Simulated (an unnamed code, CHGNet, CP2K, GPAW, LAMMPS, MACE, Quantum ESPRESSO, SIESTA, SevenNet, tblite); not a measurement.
# Liquid 54SiO2-18Na2O-14BaO-14ZnO (mol %) at 2500 K (76 atoms) in GPAW, part 2 of 2

Wanted: GPAW inputs and outputs for liquid 54SiO2-18Na2O-14BaO-14ZnO (mol %) at 2500 K (76 atoms), checked against a plane-wave reference.

Program: GPAW 26.7.0; the method stands at each step. Banners, paths, timers and routine set-up lines are dropped from the logs unmarked, and long logs keep their key lines alone; longer cuts are marked.

So far. Step 3 (PBE, grid h 0.18 Å): Against the first run (13 %), the force difference from the reference is 6.4 % (38 SCF steps against 17). Step 4 (revPBE, LCAO dzp, h 0.18 Å): Against the first run (13 %), the force difference from the reference is 15 %; the model has changed, so this is no error of the program alone.

**5. PBE, LCAO dzp, h 0.18 Å, other mixer settings**

Method: Kohn-Sham DFT, PBE, PAW, atomic orbitals (dzp).

run.py reads:

```python
import numpy as np
from ase.io import read
from gpaw import GPAW, FermiDirac, Mixer
from ase.parallel import parprint as print

atoms = read("structure.xyz")
atoms.calc = GPAW(
    mode="lcao",
    basis="dzp",
    h=0.18,
    xc="PBE",
    kpts={"size": (1, 1, 1), "gamma": True},
    occupations=FermiDirac(0.05),
    mixer=Mixer(0.1, 5, 50),
    maxiter=200,
    symmetry={"point_group": False},
    txt="gpaw.txt",
)
energy = atoms.get_potential_energy(force_consistent=True)
forces = atoms.get_forces()
print(f"energy {energy:.6f} eV")
print("forces (eV/A)")
for i, (a, f) in enumerate(zip(atoms, forces)):
    print(f"{i:4d} {a.symbol:2s} {f[0]:10.5f} {f[1]:10.5f} {f[2]:10.5f}")
print(f"Fermi level {atoms.calc.get_fermi_level():.4f} eV")
for k in range(len(atoms.calc.get_ibz_k_points())):
    for s in range(atoms.calc.get_number_of_spins()):
        e = atoms.calc.get_eigenvalues(kpt=k, spin=s)
        n = np.searchsorted(e, atoms.calc.get_fermi_level())
        print(f"k {k} spin {s} levels about the Fermi level:", np.round(e[max(n - 6, 0):n], 4).tolist(), "|", np.round(e[n:n + 6], 4).tolist())
```

structure.xyz reads:

```xyz
76
Lattice="10.94803 0.00000 0.00000 0.00000 10.94803 0.00000 0.00000 0.00000 10.94803" Properties=species:S:1:pos:R:3 pbc="T T T"
[... 76 atom lines left out: the same atoms as in the first run ...]
```

Command:

```
OMP_NUM_THREADS=1 mpirun -np 2 gpaw python run.py > output.txt
```

Log:

```text
energy -437.147884 eV
forces (eV/A)
   0 Si   -0.88559   -1.10762   -1.24287
   1 Si   10.02839   -2.96690    1.27350
   2 Si    2.47181   -0.20800    0.99015
   3 Si    3.45754   -6.68332    7.21847
   4 Si   -0.14326   -1.19589   -4.00807
   5 Si   13.67029   -0.99288    2.88218
   6 Si   -6.56955    9.72573  -12.75156
   7 Si   -0.12640   -5.03215    4.87104
   8 Si   -1.44347   -4.36332   -3.36785
   9 Si    1.53500    2.15026   -2.00733
  10 Si   -2.55696    3.38591    0.01585
  11 Si   -6.26140   -1.83394   -0.73978
[...]
71 O   -10.27836   -5.58078    2.95151
  72 O    -0.41011   -2.52669    0.78168
  73 O     0.31502    0.42380    0.11462
  74 O    -1.21241   -1.85273    0.55319
  75 O    -0.64175    6.04266   -4.66324
Fermi level 3.0903 eV
k 0 spin 0 levels about the Fermi level: [2.0605, 2.1138, 2.2291, 2.4844, 2.6187, 2.9699] | [3.2107, 3.8778, 4.2925, 4.6053, 4.7783, 4.8538]
```

gpaw.txt:

```text
Input parameters:
  mode=LCAO(),
  basis={'default': 'dzp'},
  h=0.18,
  kpts=MonkhorstPack(size=(1, 1, 1), gamma=True),
  maxiter=200,
  mixer=Pulay(name='pulay', nmaxold=5, beta=0.1, weight=50, sigma=0.015, g_ss=None),
  occupations=Occupations(name='fermi-dirac', width=0.05, fixmagmom=False),
[... lines left out ...]
  Fermi-Dirac:
[... lines left out ...]
convergence criteria:
- Maximum [total energy] change in last 3 cyles: 0.0005 eV / valence electron
[... lines left out ...]
Converged in 41 steps
[... lines left out ...]
  Free energy:    -437.147884
[... lines left out ...]
dipole moment: (45.851318, -4.575279, 41.549591)  # |e|*Ang
Fermi level: 3.090
Eigenvalues  # (at kpt = [0.000, 0.000, 0.000])
| band index |      eig [eV] | occ [0-2] |
|------------|---------------|-----------|
|          0 |       -26.030 |     2.000 |
|        ... |               |           |
|        230 |         1.798 |     2.000 |
|        231 |         1.914 |     2.000 |
[...]
|        245 |         5.267 |     0.000 |
|        ... |               |           |
|        289 |         9.309 |     0.000 |
Gap: 0.241 eV
Transition (v -> c):
  (s=0, k=0, n=237, [0.00, 0.00, 0.00]) -> (s=0, k=0, n=238, [0.00, 0.00, 0.00])
No difference between direct/indirect transitions
```

Numbers from this run, and their distance from the reference:

```yaml
r_m_s_force_component: 3.573 eV/Å
r_m_s_difference_of_force_components: 434.1 meV/Å
longest_difference_of_force_vectors: 1697 meV/Å
force_difference_over_r_m_s_force: 13.33 %
slope_of_forces_against_the_reference_s: 1.093
correlation_of_force_components: 0.9962
spacing_of_highest_filled_and_lowest_empty_level: 0.2408 eV
energy_less_the_same_level_run_s: 0.0002 meV/atom
r_m_s_force_difference_from_the_same_level_run: 0.964 meV/Å
```

Against the first run (13 %), the force difference from the reference is 13 % (41 SCF steps against 17): another solver or mixer reaches the same state.

**6. All runs compared**

Differences are against the plane-wave reference, forces as r.m.s. over components; share is that over the reference's r.m.s. force, slope the least-squares factor from reference forces to these. Total energies of different programs have different zeros and aren't compared.

| run | Δ force, r.m.s. (meV/Å) | share (%) | slope | cores |
| --- | --- | --- | --- | --- |
| reference | - | - | - | 4 |
| GPAW PBE, LCAO dzp, h 0.18 Å | 434 | 13.3 | 1.093 | 1 |
| GPAW PBE, grid h 0.18 Å | 207 | 6.37 | 1.052 | 2 |
| GPAW revPBE, LCAO dzp, h 0.18 Å | 501 | 15.4 | 1.109 | 1 |
| GPAW PBE, LCAO dzp, h 0.18 Å, other mixer settings | 434 | 13.3 | 1.093 | 2 |

Symmetry, cutoffs, thresholds, outputs and thread counts weren't matched or tuned between programs.

Within one program, basis, potentials and functional, energies share a zero. Each run against its twin at the usual cutoff or grid and solver:

| run | twin | Δ energy (meV/atom) | Δ force, r.m.s. (meV/Å) |
| --- | --- | --- | --- |
| GPAW PBE, LCAO dzp, h 0.18 Å, other mixer settings | LCAO dzp, h 0.18 Å | 2.0e-4 | 0.964 |

**7. Summary of results**

```
nearest in forces : GPAW PBE, grid h 0.18 Å, 6.4 %
```

PBE on plane waves or a grid with other potentials, cutoffs or grids differs from the reference by 6.4 % (GPAW PBE, grid h 0.18 Å) of the r.m.s. force; potentials, valence shells or grid differ, and the table alone doesn't part them. The PBE runs in local orbitals differ by 13 % in each run; basis, grid and potentials can all enter. Rows with another functional or a dispersion term differ by 15 % (GPAW revPBE, LCAO dzp, h 0.18 Å), which mixes the change of model with differences of basis and potentials. The potentials hold different valence shells: 528 electrons in the reference, 476 in GPAW; this bears on differences. The frame stands for 2500 K, but pressures are static and levels are smeared at 580 K, under the temperature of the frame, which matters where levels are partly filled. The network of bonds at the start is that of the classical potential that made the cell, and needn't be the one that DFT or experiment would give. The reference's stress is far from hydrostatic: its diagonal is 7.8, 4.7, 4.8 GPa, compression counted positive. The electronic-structure runs sample only Γ, in a cell whose shortest periodic width is 11 Å. Spin–orbit coupling is left out, which matters for the levels of the heavy elements.

[Also dropped from logs without a mark: logging warnings of Python, and SIESTA's first energy breakdown and zero terms.]

[Logs are printed without paths, hosts, clocks, repeated set-up lines and the standing remarks that a program may print on its own settings, such as how far it seeks lower states.]

[Hosts, paths, dates, database ids (printed as entryN), source tags and the programs' standing remarks are cut or masked in the printed files.]

[This study's Quantum ESPRESSO runs used version 7.5.]
